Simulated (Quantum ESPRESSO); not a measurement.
**Quantum ESPRESSO run on Ti (P6_3/mmc, 4 atoms in the cell): self-consistent single point**

Method: PBE, PseudoDojo standard norm-conserving (PBE) pseudopotentials (plane waves; Quantum ESPRESSO).

Input as run:

```fortran
&CONTROL
  calculation = 'scf'
  prefix = 'pwscf'
  outdir = './tmp/'
  pseudo_dir = './'
  tprnfor = .true.
  tstress = .true.
/
&SYSTEM
  ibrav = 0
  nat = 4
  ntyp = 1
  ecutwfc = 85
  occupations = 'smearing'
  smearing = 'marzari-vanderbilt'
  degauss = 0.019992
/
&ELECTRONS
  conv_thr = 1.0d-10
  mixing_beta = 0.7
/
ATOMIC_SPECIES
Ti    47.8670  Ti.upf
ATOMIC_POSITIONS {crystal}
Ti    0.000000000    0.000000000    0.000000000
Ti    0.000000000    0.000000000    0.500000000
Ti    0.333333333    0.666666667    0.250000000
Ti    0.666666667    0.333333333    0.750000000
K_POINTS {automatic}
10 10 3  0 0 0
CELL_PARAMETERS {angstrom}
   2.948421796     0.000000000     0.000000000
  -1.474210898     2.553408177     0.000000000
   0.000000000     0.000000000     9.486565000
```

Output (repeated stretches shortened):

```
     Message from routine setup:
     using ibrav=0 with symmetry is DISCOURAGED, use correct ibrav instead
     G-vector sticks info
     --------------------
     sticks:   dense  smooth     PW     G-vecs:    dense   smooth      PW
     Sum         733     733    211                50949    50949    8007

     bravais-lattice index     =            0
     lattice parameter (alat)  =       5.5717  a.u.
     unit-cell volume          =     481.9649 (a.u.)^3
     number of atoms/cell      =            4
     number of atomic types    =            1
     number of electrons       =        48.00
     number of Kohn-Sham states=           29
     kinetic-energy cutoff     =      85.0000  Ry
     charge density cutoff     =     340.0000  Ry
     scf convergence threshold =      1.0E-10
     mixing beta               =       0.7000
     number of iterations used =            8  plain     mixing
     Exchange-correlation= PBE
                           (   1   4   3   4   0   0   0)

     crystal axes: (cart. coord. in units of alat)
               a(1) = (   1.000000   0.000000   0.000000 )
               a(2) = (  -0.500000   0.866025   0.000000 )
               a(3) = (   0.000000   0.000000   3.217506 )

     reciprocal axes: (cart. coord. in units 2 pi/alat)
               b(1) = (  1.000000  0.577350 -0.000000 )
               b(2) = (  0.000000  1.154701  0.000000 )
               b(3) = (  0.000000 -0.000000  0.310800 )

     ./Ti.upf
     Pseudo is Norm-conserving + core correction, Zval = 12.0
     Using radial grid of 1586 points,  6 beta functions with:

     atomic species   valence    mass     pseudopotential
     Ti               12.00    47.86700     Ti( 1.00)

     24 Sym. Ops., with inversion, found (12 have fractional translation)

   Cartesian axes

     site n.     atom                  positions (alat units)
         1        Ti     tau(   1) = (   0.0000000   0.0000000   0.0000000  )
         2        Ti     tau(   2) = (   0.0000000   0.0000000   1.6087530  )
         3        Ti     tau(   3) = (  -0.0000000   0.5773503   0.8043765  )
         4        Ti     tau(   4) = (   0.5000000   0.2886751   2.4131295  )

     number of k points=    28  Marzari-Vanderbilt smearing, width (Ry)=  0.0200
                       cart. coord. in units 2pi/alat
        k(    1) = (   0.0000000   0.0000000   0.0000000), wk =   0.0066667
        k(    2) = (   0.0000000   0.0000000   0.1035999), wk =   0.0133333
        k(    3) = (   0.0000000   0.1154701   0.0000000), wk =   0.0400000
   [... 25 lines left out ...]

     Dense  grid:    50949 G-vectors     FFT dimensions: (  36,  36, 108)

     Initial potential from superposition of free atoms

     starting charge      47.9937, renormalised to      48.0000

     Self-consistent Calculation

     iteration #  1     ecut=    85.00 Ry     beta= 0.70
     Davidson diagonalization with overlap
     ethr =  1.00E-02,  avg # of iterations =  3.1

     Threshold (ethr) on eigenvalues was too large:
     Diagonalizing with lowered threshold

     Davidson diagonalization with overlap
     ethr =  1.57E-04,  avg # of iterations =  6.2

     total energy              =    -474.76646061 Ry
     estimated scf accuracy    <       0.17224673 Ry

     iteration #  2     ecut=    85.00 Ry     beta= 0.70
     Davidson diagonalization with overlap
     ethr =  3.59E-04,  avg # of iterations =  3.3

     total energy              =    -474.78338970 Ry
     estimated scf accuracy    <       0.13905780 Ry

     iteration #  3     ecut=    85.00 Ry     beta= 0.70
     Davidson diagonalization with overlap
     ethr =  2.90E-04,  avg # of iterations =  6.5

     total energy              =    -474.73528785 Ry
     estimated scf accuracy    <       1.61530927 Ry

   [... 14 blocks of this kind left out ...]

     iteration # 18     ecut=    85.00 Ry     beta= 0.70
     Davidson diagonalization with overlap
     ethr =  2.58E-12,  avg # of iterations =  6.3

     total energy              =    -474.83007963 Ry
     estimated scf accuracy    <          1.7E-09 Ry

     iteration # 19     ecut=    85.00 Ry     beta= 0.70
     Davidson diagonalization with overlap
     ethr =  2.58E-12,  avg # of iterations =  2.3

     End of self-consistent calculation

          k = 0.0000 0.0000 0.0000 (  6359 PWs)   bands (ev):

   -43.9030 -43.8506 -43.8393 -43.7863 -20.4478 -20.1579 -20.1180 -19.8915
   -19.8915 -19.8640 -19.8640 -19.8251 -19.8251 -19.8166 -19.7974 -19.7974
     6.8468   8.6130   8.6439  10.3453  12.9842  13.0031  13.5334  13.5770
    13.5771  13.6469  13.6469  13.7776  13.9395

          k = 0.0000 0.0000 0.1036 (  6394 PWs)   bands (ev):

   -43.8953 -43.8744 -43.8153 -43.7941 -20.4071 -20.2952 -19.9779 -19.8863
   -19.8863 -19.8735 -19.8735 -19.8602 -19.8156 -19.8156 -19.8026 -19.8026
     7.0691   7.7020   9.5882  10.1881  12.8937  13.2273  13.3296  13.6409
    13.6413  13.6490  13.7097  13.7097  13.8503

   [... 26 blocks of this kind left out ...]

     the Fermi energy is    12.8941 ev

!    total energy              =    -474.83007963 Ry
     estimated scf accuracy    <          5.0E-11 Ry
     smearing contrib. (-TS)   =      -0.00072553 Ry
     internal energy E=F+TS    =    -474.82935410 Ry

     The total energy is F=E-TS. E is the sum of the following terms:
     one-electron contribution =    -166.57146250 Ry
     hartree contribution      =      98.26303489 Ry
     xc contribution           =     -69.70938816 Ry
     ewald contribution        =    -336.81153833 Ry

     convergence has been achieved in  19 iterations

     Forces acting on atoms (cartesian axes, Ry/au):

     atom    1 type  1   force =    -0.00000000   -0.00000000    0.00000000
   [... zero for the other atoms too ...]

     Total force =     0.000000     Total SCF correction =     0.000000

          total   stress  (Ry/bohr**3)                   (kbar)     P=      -22.80
  -0.00012667   0.00000000   0.00000000          -18.63        0.00        0.00
   0.00000000  -0.00012667   0.00000000            0.00      -18.63        0.00
  -0.00000000   0.00000000  -0.00021158           -0.00        0.00      -31.13

   JOB DONE.
```

The run converged in 19 iterations.

The starting cell was generated: these elements placed on a structure prototype, without a prior relaxation; it need not be a known phase or ordering of this composition. Its lattice was rescaled by a random factor within 2.5 % of one. Spin polarisation is off.

Cost on one core of a shared machine: roughly 2 min.
